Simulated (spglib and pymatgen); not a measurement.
LaSbTe structure problem

Space group Pnma (No. 62); a = 19.465 Å, b = 4.411 Å, c = 4.454 Å, α = 90.00°, β = 90.00°, γ = 90.00°

| atom | site | symmetry | x | y | z |
|---|---|---|---|---|---|
| La | 4c | .m. | 0.1398 | 0.2500 | 0.7632 |
| Sb | 4c | .m. | 0.0014 | 0.2500 | 0.2817 |
| Te | 4c | .m. | 0.1866 | 0.7500 | 0.2621 |

Problem. Which lines does a powder of this crystal give with Cu Kα radiation (λ = 1.54184 Å)?

Solution. Simulated powder pattern, Cu Kα, λ = 1.54184 Å (kinematic, ideal powder, no thermal factors, no anomalous dispersion; the 30 strongest lines at most, above 1 %, up to 2θ = 90°):

```tsv
2θ (°)	d (Å)	I/Imax (%)	hkl
27.14	3.286	6.1	(401)
27.29	3.268	7.6	(410)
27.49	3.244	47	(600)
28.48	3.134	20	(011)
29.95	2.983	100	(211)
34.03	2.635	82	(411)
34.19	2.622	28	(601)
34.31	2.613	24	(610)
40.51	2.227	28	(002)
40.92	2.205	29	(020)
47.30	1.922	11	(811)
49.65	1.836	17	(602)
50.01	1.824	18	(620)
51.22	1.784	5.4	(10 0 1)
51.30	1.781	6.9	(10 1 0)
54.11	1.695	13	(612)
54.36	1.688	14	(621)
55.58	1.654	6.7	(10 1 1)
58.94	1.567	18	(022)
60.77	1.524	8.0	(12 0 1)
60.85	1.522	6.6	(12 1 0)
64.71	1.441	5.9	(12 1 1)
66.23	1.411	14	(622)
67.23	1.393	8.0	(213)+(131)
67.32	1.391	5.9	(10 1 2)
67.81	1.382	9.4	(231)
69.55	1.352	8.3	(413)
70.12	1.342	9.8	(431)
75.67	1.257	6.9	(12 1 2)
75.88	1.254	8.4	(12 2 1)
```

Coordinates from mp-1185210 of the Materials Project (computed, not measured). Worked out with spglib and pymatgen to 0.01 Å.
